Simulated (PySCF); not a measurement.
Al(AsH2)(H)(OMe) (CH6AlAsO), SMILES C[O][AlH][AsH2]. Heavy atoms are numbered as in [AlH:1]([AsH2:2])[O:6][CH3:7]. Hydrogens are named by the atom that carries them.

Geometry optimised at ωB97X-D3(BJ)/def2-SVP. The structure was generated by enumeration; whether it is a known compound was not checked. Other conformers were not sampled.

The numbers are results of ωB97X/def2-TZVP (PySCF), not measurements.

Atomic charges (e), one atom of each kind:

```tsv
atom	Löwdin	Mulliken	IAO
Al1 (AlH)	-0.06	0.46	0.87
As2 (AsH2)	0.17	[?]	-0.14
H on As2	0.01	0.06	-0.02
H on Al1	-0.12	-0.12	-0.23
O6	0.05	[?]	-0.67
C7 (CH3)	-0.36	-0.16	-0.17
H on C7	0.10	[?]	0.13
```

### Question
What belongs in the gaps? (An estimate is asked for; the answer gives what the named calculation found.)

### Answer

- As2 (AsH2), Mulliken: -0.25
- O6, Mulliken: -0.36
- H on C7, Mulliken: 0.11
